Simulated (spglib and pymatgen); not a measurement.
MgMnSiO4: orthorhombic, a = 10.6726 Å, b = 6.2133 Å, c = 4.8431 Å, α = 90.00°, β = 90.00°, γ = 90.00°.

Task: Compute d for (3 1 -1) and (-2 0 3) and their interplanar angle.

Result: d(3 1 -1) = 2.603 Å, d(-2 0 3) = 1.545 Å, angle between normals 136.6°; both lie in the zone [3 -7 2].

Task: Give the spacings of the planes (-1 0 2) and (121) and the angle between them.

Result: d(-1 0 2) = 2.362 Å, d(121) = 2.540 Å, angle between normals 62.7°; both lie in the zone [-4 3 -2].

Task: Give the spacings of the planes (-2 2 1) and (3 3 -2) and the angle between them.

Result: d(-2 2 1) = 2.348 Å, d(3 3 -2) = 1.439 Å, angle between normals 86.6°; both lie in the zone [-7 -1 -12].

Structure: Materials Project mp-1210608, relaxed with DFT. (spglib and pymatgen; tolerance 0.01 Å.)
